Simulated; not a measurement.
Seven cases of bond dissociation energy with Al to Br (electronic energies, kcal/mol); geometries: B3LYP-D3(BJ)/def2-TZVP. The cases were drawn at random from those of this class that have a high level and all functionals, leaving out states under which another spin lies or may lie. Left out are anions, K, Ca, elements past Kr, ionisation of Li, Na and Mg, pi-pi* triplets of linear molecules and other triplets made from a closed-shell parent. Runs that doubt their state, and full CI more than 15 mEh from coupled cluster, are set aside; a case stays where another high level and all functionals remain. AFQMC serves as high level only in triple zeta or larger, with a steady walk, a bar under 0.8 kcal/mol and agreement with other high levels or trials where they ran; where none ran, an unstable determinant or (outside 3d species) a high T1 diagnostic also bars it, so strongly correlated cases are thinned. No case was kept or dropped by the size of a functional's miss. High levels with a bar over 0.5 kcal/mol are left out too, and the seventh case lies inside the range of the six. Affinities count positive where energy is released, gaps as the second state minus the first. r2SCAN is by the program in def2-TZVPD. High levels: P = CCSD(T)/CBS(cc-pV(T+d)Z,cc-pV(Q+d)Z) + [CCSDT(Q) - CCSD(T)]/cc-pV(D+d)Z + core + X2C; Q = CCSD(T)/CBS(cc-pVTZ,cc-pVQZ) + [CCSDT(Q) - CCSD(T)]/cc-pVDZ; R = CCSD(T)/CBS(cc-pVTZ,cc-pVQZ) + [CCSDT(Q) - CCSD(T)]/cc-pVTZ. Radicals and triplets start from unrestricted determinants; spin-orbit coupling is neglected. Correlated methods leave the cores frozen (noble-gas shells, and filled d and f shells in the p block). Rows without X2C or -DK are non-relativistic. CBS(X,Y): correlation extrapolated as X^-3, Hartree-Fock from the larger set. A bracket is a step between two methods taken in the basis named. The functionals are non-relativistic, so their misses hold any scalar relativity. '+ core + X2C': CCSD(T) terms for core correlation (cc-pwCVTZ, 1s frozen past Ne) and scalar relativity (cc-pVTZ-DK). For partners of very few electrons the exact lower level stands in for a higher one. Spin-orbit terms, left out, reach several kcal/mol for Br and I, and more for heavier atoms. The UHF reference of C2H2Cl ([H]/[C]=C\Cl, doublet) is spin-contaminated (<S^2> up to 0.20 over the pure value in the sets run). The UHF reference of C2H2F ([H]/[C]=C/F, doublet) is spin-contaminated (<S^2> up to 0.18 over the pure value in the sets run).

| case | r2SCAN | level | high level |
|---|---|---|---|
| H6Si2O (silyloxysilane, SMILES [SiH3]O[SiH3]) → SiH3 (SMILES [SiH3], doublet) + H3SiO (SMILES [O][SiH3], doublet) | 123.1 | P | 134.1 |
| C3H5Cl (SMILES C/C=C/Cl) → CH3 (SMILES [CH3], doublet) + C2H2Cl (SMILES [C](=C/Cl)/[H], doublet) | 100.3 | P | 109.1 |
| C3H8S (methylsulfanylethane, SMILES CCSC) → C2H5S (SMILES CC[S], doublet) + CH3 (SMILES [CH3], doublet) | 71.7 | P | 78.6 |
| C2H4Cl2 (SMILES ClCCCl) → C2H4Cl (SMILES [CH2]CCl, doublet) + Cl (doublet) | 82.3 | P | 87.8 |
| C2H2BrF (SMILES F/C=C\Br) → C2H2F (SMILES [H]/[C]=C/F, doublet) + Br (doublet) | 83.8 | Q | 86.4 |
| H2SO4 (SMILES O=S(=O)(O)O) → HO (SMILES [OH], doublet) + HSO3 (SMILES O=[S](=O)O, doublet) | 89.1 | P | 97.5 |
| Ge2H6 (SMILES [GeH3][GeH3]) → Ge2H5 (SMILES [GeH2][GeH3], doublet) + H (doublet) | 84.1 | R | withheld |

**Question.** Fit a straight line from r2SCAN to the high level over the first six rows by least squares, predict the seventh, and compare with the calculation.

**Answer.** Means: r2SCAN 91.72, high level 98.92. Sxx = 1617.45, Sxy = 1805.73, slope 1.1164, intercept -3.48 kcal/mol; residual standard deviation 2.3 kcal/mol. Seventh row: 1.1164·(84.1) -3.48 = 90.4 kcal/mol. The calculation gave 86.7 kcal/mol: the line differs from it by +3.7, r2SCAN itself by -2.6.
